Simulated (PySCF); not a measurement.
Gas-phase reaction: 3 I₂ + 2 BF₂ ⇌ 2 BI₃ + 2 F₂

Energies from PySCF (xtb for GFN2), thermal terms from the rigid-rotor harmonic-oscillator model, ideal gas at 1 bar. † marks an energy on the PBE0/def2-TZVP geometry and frequencies; other levels use their own. MP2 freezes the core. Open shells (unrestricted): BF₂ (multiplicity 2); the rest are closed-shell singlets. GFN2 has no spin-polarisation term. B3LYP is the form with VWN-RPA correlation. I: scalar-relativistic def2 core potential, no spin-orbit coupling. MP2 isn't extrapolated to the basis-set limit; its ΔH°(298 K) is 821.0 kJ in def2-SVP and 794.1 kJ in def2-TZVPP. The harmonic model lacks anharmonicity and excited electronic states, which grow with temperature; levels with a mode under 35 cm⁻¹ are left out. Soft modes under 120 cm⁻¹ make the harmonic entropy rough for BI₃.

ΔH° and ΔS° at 298 K: B3LYP/def2-TZVP† 906 kJ, -171 J/K; GFN2-xTB 539 kJ, -169 J/K; HF/def2-TZVP† 1133 kJ, -171 J/K; MP2/def2-TZVPP† 794 kJ, -171 J/K.

### Question
With the heat capacities included, give log10 K (1 bar) at 500, 800, 1000, 1200, 2000 K from B3LYP/def2-TZVP†, GFN2-xTB, HF/def2-TZVP†, MP2/def2-TZVPP†.

### Answer
| T (K) | B3LYP/def2-TZVP† | GFN2-xTB | HF/def2-TZVP† | MP2/def2-TZVPP† |
|---|---|---|---|---|
| 500 | -103.4 | -65.0 | -127.2 | -91.8 |
| 800 | -67.7 | -43.7 | -82.6 | -60.5 |
| 1000 | -55.8 | -36.5 | -67.7 | -50.0 |
| 1200 | -47.8 | -31.7 | -57.7 | -42.9 |
| 2000 | -31.7 | -21.9 | -37.6 | -28.8 |
